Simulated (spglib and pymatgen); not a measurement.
Space group I4/m (No. 87); a = 10.6176 Å, b = 10.6176 Å, c = 3.8178 Å, α = 90.00°, β = 90.00°, γ = 90.00°

```json
[
 {"atom": "Nb", "site": "8h", "symmetry": "m..", "x": "0.3120", "y": "0.3817", "z": "0.0000"},
 {"atom": "Nb", "site": "2a", "symmetry": "4/m..", "x": "0.0000", "y": "0.0000", "z": "0.0000"},
 {"atom": "As", "site": "8h", "symmetry": "m..", "x": "0.0659", "y": "0.2439", "z": "0.0000"},
 {"atom": "Pd", "site": "8h", "symmetry": "m..", "x": "0.4038", "y": "0.1114", "z": "0.0000"}
]
```

Task: List the spots of the zero-order Laue zone for the beam along [110].

Result: one of each Friedel pair, out to 0.85 1/Å (kinematic intensities, thin crystal, no double diffraction; above 0.5 % of the strongest):

| hkl | g (1/Å) | d (Å) | I (%) |
|---|---|---|---|
| 2 -2 0 | 0.266 | 3.754 | 2.3 |
| 3 -3 0 | 0.400 | 2.503 | 7.6 |
| 002 | 0.524 | 1.909 | 100 |
| 4 -4 0 | 0.533 | 1.877 | 8.7 |
| 2 -2 2 | 0.588 | 1.702 | 0.6 |
| 2 -2 -2 | 0.588 | 1.702 | 0.6 |
| 3 -3 2 | 0.659 | 1.518 | 2.7 |
| 3 -3 -2 | 0.659 | 1.518 | 2.7 |
| 5 -5 0 | 0.666 | 1.502 | 17 |
| 4 -4 2 | 0.747 | 1.338 | 4.4 |
| 4 -4 -2 | 0.747 | 1.338 | 4.4 |
| 6 -6 0 | 0.799 | 1.251 | 5.6 |
| 5 -5 2 | 0.847 | 1.180 | 9.6 |
| 5 -5 -2 | 0.847 | 1.180 | 9.6 |

Coordinates from mp-7221 of the Materials Project (computed, not measured). Worked out with spglib and pymatgen to 0.01 Å.
